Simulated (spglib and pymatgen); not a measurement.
## Rb2ScTlF6 in Fm-3m

```cif
data_F24Rb8Sc4Tl4
_chemical_formula_sum 'Rb8 Sc4 Tl4 F24'
_space_group_name_H-M_alt 'Fm-3m'
_space_group_IT_number 225
_space_group_name_Hall '-F 4 2 3'
_cell_length_a 9.39913
_cell_length_b 9.39913
_cell_length_c 9.39913
_cell_angle_alpha 90.000
_cell_angle_beta 90.000
_cell_angle_gamma 90.000
loop_
_atom_site_label
_atom_site_type_symbol
_atom_site_symmetry_multiplicity
_atom_site_Wyckoff_symbol
_atom_site_fract_x
_atom_site_fract_y
_atom_site_fract_z
_atom_site_occupancy
Rb1 Rb 8 c 0.25000 0.25000 0.25000 1
Sc1 Sc 4 a 0.00000 0.00000 0.00000 1
Tl1 Tl 4 b 0.50000 0.50000 0.50000 1
F1 F 24 e 0.00000 0.00000 0.21667 1
```

Describe the stacking of atomic layers parallel to (110) and the surface mesh of an ideal cut.

Surface mesh 6.646 Å × 9.399 Å, angle 90.0°, area 62.47 Å². The stacking repeats (up to a lateral shift) every 3.323 Å. Layers (atoms within 0.1 Å grouped), per mesh:

```tsv
layer	height (Å)	atoms	formal charge	gap to next (Å)
1	0.00	F2	-2	0.44
2	0.44	F2	-2	1.44
3	1.88	F2 Sc Tl Rb2	+4	1.44
```

With formal charges Rb +1, Sc +3, Tl +1, F -1: the layers are charged, but a repeat unit that starts at layer 2 has no dipole, Tasker type II (non-polar for that cut).

The structure is the DFT-relaxed one (GGA, GGA+U or r2SCAN) of Materials Project entry mp-1113855. By spglib and pymatgen, symprec 0.01 Å.
